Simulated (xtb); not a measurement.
NiO2, SMILES [O]=[Ni]=[O], multiplicity 1. All values are semi-empirical tight-binding results from xtb (GFN2-xTB unless named), good for trends rather than for accurate numbers. Coordinates come from a GFN2-xTB optimisation. The spin state was assumed, not searched.

For metal compounds this method's bond lengths and energies can be far off.

Computed properties:
- point group as xtb finds it: D∞h
- orbital gap: 1.55 eV
- zero-point energy: 3.7 kcal/mol
- G − E(el) at 298.15 K (modified RRHO): -10.5 kcal/mol
